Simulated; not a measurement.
Input and output of a self-consistent single point for a (110) slab of Na (cut from a parent of space group no. 229; 4 atoms in the cell) (unnamed code).

Computed with PBE (plane waves, PAW; the unnamed code).

The change in words: vacuum of 6 angstrom (first run: 14 Å). Reference geometry:
```xyz
4
Lattice="3.7077 0.0000 0.0000 -4.9436 3.4957 0.0000 0.0000 0.0000 23.0820" Properties=species:S:1:pos:R:3 pbc="T T T"
Na     1.2359     1.7478     7.0000
Na     0.0000     0.0000    10.0273
Na    -2.4718     1.7478    13.0547
Na     0.0000     0.0000    16.0820
```

Reference input (self-consistent single point, DFT, PBE, plane waves, default PAW files): basis.ecutwfc = 420 eV; kpoints.mp_grid.grid = 12 12 1; hamiltonian.xc = pbe; hamiltonian.pseudopotentials = {kind: paw} (the program's default PAW files); scf.occupations.method = fermi_dirac; scf.occupations.width = 0.1 eV. This run's input differs from it in these lines:

Input for the unnamed code:
```diff
@@ -4,8 +4,8 @@
     - [-4.943619, 3.495667, 0.000000]
-    - [0.000000, 0.000000, 23.081992]
+    - [0.000000, 0.000000, 15.081979]
   atoms:
-    - { symbol: Na, position: [1.000000, 0.500000, 0.303267] }
-    - { symbol: Na, position: [0.000000, 0.000000, 0.434421] }
-    - { symbol: Na, position: [0.000000, 0.500000, 0.565579] }
-    - { symbol: Na, position: [0.000000, 0.000000, 0.696733] }
+    - { symbol: Na, position: [0.000000, 0.500000, 0.198913] }
+    - { symbol: Na, position: [0.000000, 0.000000, 0.399636] }
+    - { symbol: Na, position: [1.000000, 0.500000, 0.600364] }
+    - { symbol: Na, position: [0.000000, 0.000000, 0.801087] }
 basis:
```

The program printed (abridged):

```
SCF iter   1: F=—  HF=-5945.415031 eV  |F-HF|=—  |Δ(HF+E_count)|=         —  Δρ=2.27e-3  dr2=3.20e-1  ethr=1.77e-3  ⟨swp⟩=5.3  Hψ=3882  notcnv=0
all-band conjugate gradients solve this SCF's bands
preconditioner: auto → LDOS
SCF iter   2: F=—  HF=-5945.383777 eV  |F-HF|=—  |Δ(HF+E_count)|=   3.13e-2  Δρ=7.90e-4  dr2=5.97e-3  ethr=8.88e-4  ⟨swp⟩=1.2  Hψ=1298  notcnv=0
SCF iter   3: F=—  HF=-5945.383597 eV  |F-HF|=—  |Δ(HF+E_count)|=   1.80e-4  Δρ=3.71e-4  dr2=4.13e-4  ethr=1.66e-5  ⟨swp⟩=2.6  Hψ=1767  notcnv=0
SCF iter   4: F=—  HF=-5945.383535 eV  |F-HF|=—  |Δ(HF+E_count)|=   6.22e-5  Δρ=1.40e-4  dr2=4.80e-5  ethr=1.15e-6  ⟨swp⟩=2.0  Hψ=1702  notcnv=0
SCF iter   5: F=—  HF=-5945.383582 eV  |F-HF|=—  |Δ(HF+E_count)|=   4.74e-5  Δρ=1.63e-5  dr2=4.34e-6  ethr=1.33e-7  ⟨swp⟩=2.0  Hψ=1571  notcnv=0
SCF iter   6: F=—  HF=-5945.383583 eV  |F-HF|=—  |Δ(HF+E_count)|=   9.81e-7  Δρ=4.56e-6  dr2=1.27e-7  ethr=1.20e-8  ⟨swp⟩=1.9  Hψ=1060  notcnv=0
SCF iter   7: F=-5945.383583 eV  HF=-5945.383583 eV  |F-HF|=1.97e-9  |Δ(HF+E_count)|=   4.41e-8  Δρ=1.25e-6  dr2=9.45e-9  ethr=2.78e-10  ⟨swp⟩=5.4  Hψ=3427  notcnv=0
SCF 1 converged in 7 iterations: F = -5945.383583 eV  dr2 = 9.45e-9
Free energy (F): -5945.383583 eV
Internal energy: -5945.317838 eV  (E = F + TS)
E sigma→0 (E₀):  -5945.350711 eV
Entropy (-TS):   -0.065745 eV (-16.436 meV/atom)
Fermi energy:    0.774102 eV
--- Forces (eV/Å), atoms counted from 1 ---
  atom   1  Na     0.00000000     0.00000000     0.03270058
  atom   2  Na     0.00000000     0.00000000    -0.00915616
  atom   3  Na     0.00000000     0.00000000     0.00915616
  atom   4  Na     0.00000000     0.00000000    -0.03270058
--- Stress (GPa, compression-positive) ---
       -0.223455      -0.083301       0.000000
       -0.083301      -0.282358       0.000000
        0.000000       0.000000      -0.869452
  P = ⅓ Tr σ = -0.4584 GPa (-4.584 kbar)
  The stress holds the Pulay correction. Without it, at fixed plane waves, as pw.x and ABINIT print it: P = -0.4600 GPa
```

The run converged in 7 iterations. Against the reference run the free energy drops by 8.4 meV/atom and the largest force goes from 0.050 to 0.033 eV/Å.

The starting cell has typed, rounded lattice constants, without a prior relaxation at this level. The slab is cut from that crystal, and its faces are unrelaxed. Its lattice was rescaled by up to half a per cent.
